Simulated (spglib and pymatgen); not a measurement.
Film: BaNiSn3, I4mm (No. 107), a = b = 4.8380 Å, c = 11.0111 Å, α = β = γ = 90.00°.

Substrate: MgO, Fm-3m (No. 225), a = b = c = 4.1940 Å, α = β = γ = 90.00°; face (111).

Question: How well do low-index faces of BaNiSn3 match MgO (111)? Give a small common cell within about 3 % in length and 1 % in angle.

Answer: This is not unique; one that fits is lattice matching after Zur and McGill, cells up to 250 Å², about 3 % in length and 1 % in angle, strain as put on the film; geometry alone, chemistry at the interface ignored.

```json
[
 {"film face": "(001)", "film meshes": "none", "substrate meshes": "–", "area (Å²)": "–", "side 1 (Å)": "–", "side 2 (Å)": "–", "angle (°)": "–", "strain 1 (%)": "–", "strain 2 (%)": "–"},
 {"film face": "(100)", "film meshes": "4", "substrate meshes": "28", "area (Å²)": "213.3", "side 1 (Å)": "11.86", "side 2 (Å)": "18.52", "angle (°)": "76.1", "strain 1 (%)": "-1.4", "strain 2 (%)": "+1.7"},
 {"film face": "(110)", "film meshes": "6", "substrate meshes": "30", "area (Å²)": "228.5", "side 1 (Å)": "12.93", "side 2 (Å)": "17.79", "angle (°)": "83.4", "strain 1 (%)": "-0.3", "strain 2 (%)": "+1.3"},
 {"film face": "(101)", "film meshes": "6", "substrate meshes": "23", "area (Å²)": "175.2", "side 1 (Å)": "12.93", "side 2 (Å)": "13.59", "angle (°)": "85.7", "strain 1 (%)": "-0.3", "strain 2 (%)": "+0.6"}
]
```

MgO: Structure: Materials Project mp-1265, relaxed with DFT.

Structure: Materials Project mp-11879, relaxed with DFT. Worked out with spglib and pymatgen to 0.01 Å.
